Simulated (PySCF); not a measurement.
Gas-phase reaction: 2 GeCl3 + 6 H = Ge2H6 + 3 Cl2

Computed with PySCF and rigid-rotor harmonic-oscillator thermochemistry at 1 bar. † marks an energy on the PBE0/def2-TZVP geometry and frequencies. CCSD(T) freezes the core. Open shells (unrestricted): GeCl3 (multiplicity 2), H (multiplicity 2); the rest are closed-shell singlets. B3LYP is the form with VWN-RPA correlation. Ge: all electrons, no relativistic terms. GeCl3: computed as isolated molecules; such fragments, hydroxides, amides, oligomers or adducts are transient or little studied in the gas. CCSD(T) isn't extrapolated to the basis-set limit.

ωB97M-V/def2-TZVP† gives ΔH°(298 K) = -651 kJ.

Q: What do HF/def2-TZVP†, CCSD(T)/def2-SVP†, B3LYP/def2-TZVP† give?

A: HF/def2-TZVP†: -259 kJ; CCSD(T)/def2-SVP†: -584 kJ; B3LYP/def2-TZVP†: -677 kJ. For scale, ΔH°(298 K) is -651 kJ at this level, -656 kJ at ωB97X-V/def2-TZVP†, and runs from -778 to -231 kJ over the 18 levels computed.
